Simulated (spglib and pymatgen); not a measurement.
Space group P4/mmm (No. 123); a = b = 7.2505 Å, c = 4.3464 Å, α = β = γ = 90.00°

```csv
atom,site,symmetry,x,y,z
Rb,2e,mmm.,0.0000,0.5000,0.5000
Pd,1a,4/mmm,0.0000,0.0000,0.0000
Cl,4j,m.2m,0.2264,0.2264,0.0000
```

Q: Do the factor-group analysis of the Γ-point phonons.

A: Point group 4/mmm, 7 atoms in the primitive cell, 21 modes. Γ = A1g + A2g + B1g + B2g + Eg + 3A2u + B1u + B2u + 5Eu. Acoustic: A2u + Eu. IR active: 2A2u + 4Eu. Raman active: A1g + B1g + B2g + Eg. Silent: A2g + B1u + B2u. (Labels as in phonopy's character tables, standard setting.)

Coordinates from mp-1025201 of the Materials Project (computed, not measured). Analysis: spglib and pymatgen, 0.01 Å.
